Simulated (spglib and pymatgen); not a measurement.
This cell was written in a non-standard basis with a shifted origin.

```yaml
crystal:
  lattice:
    - [-2.50059, 2.62228, 2.16759]
    - [0.45495, 5.28028, -1.75074]
    - [-6.34939, 1.43144, -4.94420]
  atoms:
    - { symbol: Ru, position: [0.79335, 0.07404, 0.60177] }
    - { symbol: Ru, position: [0.29335, 0.82404, 0.85177] }
    - { symbol: Ru, position: [0.79335, 0.57404, 0.10177] }
    - { symbol: Ru, position: [0.29335, 0.32404, 0.35177] }
    - { symbol: Si, position: [0.67771, 0.99750, 0.90959] }
    - { symbol: Si, position: [0.40899, 0.90058, 0.54395] }
    - { symbol: Si, position: [0.67771, 0.49750, 0.40959] }
    - { symbol: Si, position: [0.40899, 0.40058, 0.04395] }
    - { symbol: Yb, position: [0.04335, 0.44904, 0.72677] }
    - { symbol: Yb, position: [0.04335, 0.94904, 0.22677] }
```

Reduce this cell to its standard setting and name the space group.

Tetragonal, point group 4/mmm, Pearson symbol tI10; the primitive cell holds 5 atoms. Sites, in one of the equivalent choices of origin:

Space group I4/mmm (No. 139); a = b = 4.222 Å, c = 9.432 Å, α = β = γ = 90.00°

```json
[
 {"atom": "Yb", "site": "2a", "symmetry": "4/mmm", "x": "0.0000", "y": "0.0000", "z": "0.0000"},
 {"atom": "Si", "site": "4e", "symmetry": "4mm", "x": "0.0000", "y": "0.0000", "z": "0.3656"},
 {"atom": "Ru", "site": "4d", "symmetry": "-4m2", "x": "0.0000", "y": "0.5000", "z": "0.2500"}
]
```

The structure is the DFT-relaxed one (GGA, GGA+U or r2SCAN) of Materials Project entry mp-3415. By spglib and pymatgen, symprec 0.01 Å.
